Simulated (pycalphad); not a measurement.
Source of the numbers: pycalphad with the COST 507 light-alloy database (1999); pressure 1 atm. The data set is of 1999 and partly superseded.

# Al-1.54Ce (at.%): equilibrium cooling sequence

| T (°C) | phases above | phases below |
|---|---|---|
| 645.8 | liquid | fcc + liquid |
| 623.9 | fcc + liquid | AL11_CEND3L + fcc |

Changes were sought between steps of 25 K, so a narrower field can be missed.

Database names, with the compositions (at.%) that they take in these runs: AL11_CEND3L: Al 79 Ce 21.
